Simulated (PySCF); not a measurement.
Gas-phase reaction: 4 SiH₂Cl + 2 HCl = 2 Si₂H₅ + 3 Cl₂

Method: PySCF energies (xtb for GFN2) plus ideal-gas RRHO corrections (1 bar). † marks an energy on the PBE0/def2-TZVP geometry and frequencies; other levels use their own. MP2 and CCSD(T) freeze the core. 6-31G* has spherical d functions here. Open shells (unrestricted): SiH₂Cl (multiplicity 2), Si₂H₅ (multiplicity 2); the rest are closed-shell singlets. GFN2 has no spin-polarisation term. B3LYP is the form with VWN-RPA correlation. SiH₂Cl, Si₂H₅: computed as isolated molecules; such fragments, hydroxides, amides, oligomers or adducts are transient or little studied in the gas. MP2 isn't extrapolated to the basis-set limit; its ΔH°(298 K) is 613.6 kJ in def2-SVP and 591.6 kJ in def2-TZVPP. CCSD(T) isn't extrapolated to the basis-set limit; its ΔH°(298 K) is 560.3 kJ in def2-SVP and 539.9 kJ in def2-TZVPP. The harmonic model lacks anharmonicity and excited electronic states, which grow with temperature; levels with a mode under 35 cm⁻¹ are left out. Internal rotation in Si₂H₅ is treated as a harmonic vibration of one conformer, which makes the entropy rough.

```tsv
level	ΔE electronic, kJ	ΔH°(298 K), kJ	ΔS°(298 K), J/K	ΔG°(1400 K), kJ
B3LYP/6-31G*	511	517	-169	738
CCSD(T)/def2-SVP†	556	560	-170	783
GFN2-xTB	321	327	-169	551
HF/def2-TZVP†	668	672	-170	895
MP2/def2-TZVPP†	588	592	-170	814
PBE/def2-SVP	499	502	-165	717
PBE/def2-TZVP†	484	488	-170	710
PBE0/def2-SVP†	545	549	-170	772
r2SCAN/def2-TZVP†	550	554	-170	777
ωB97M-V/def2-TZVP†	517	521	-170	744
ωB97X-V/def2-TZVP†	512	516	-170	739
```
ΔH° is lowest at GFN2-xTB and highest at HF/def2-TZVP†. No reference value is set beside these.
